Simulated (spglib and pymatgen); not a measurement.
# Nb4Zn2C: one structure

Space group Fd-3m, origin choice 1 (No. 227); a = b = c = 11.950 Å, α = β = γ = 90.00°

| atom | site | symmetry | x | y | z |
|---|---|---|---|---|---|
| Nb | 48f | 2.mm | 0.0000 | 0.0000 | 0.3102 |
| Nb | 16c | .-3m | 0.1250 | 0.1250 | 0.1250 |
| Zn | 32e | .3m | 0.3393 | 0.3393 | 0.3393 |
| C | 16d | .-3m | 0.6250 | 0.6250 | 0.6250 |

Primitive lattice vectors (Å):
```
0.0000  5.9751  5.9751
5.9751  0.0000  5.9751
5.9751  5.9751  0.0000
```

Problem. Give the reciprocal lattice vectors (with 2π) and the volume of the Brillouin zone.

Solution. rows in 1/Å:
```
-0.5258   0.5258   0.5258
 0.5258  -0.5258   0.5258
 0.5258   0.5258  -0.5258
```

Zone volume 0.5814 Å⁻³.

Problem. How many irreducible k-points remain of a Γ-centred 4×4×4 mesh, with time reversal?

Solution. 8 of 64.

Problem. Give a standard band path and its points in this reciprocal basis.

Solution. Several could match; the one computed here: the path of Hinuma et al. (seekpath, lattice type cF2): Γ–X, X–U, K–Γ, Γ–L, L–W, W–X.

```csv
point,k1,k2,k3
Γ,0.0000,0.0000,0.0000
X,0.5000,0.0000,0.5000
U,0.6250,0.2500,0.6250
K,0.3750,0.3750,0.7500
L,0.5000,0.5000,0.5000
W,0.5000,0.2500,0.7500
```

Coordinates from mp-505525 of the Materials Project (computed, not measured). Worked out with spglib and pymatgen to 0.01 Å.
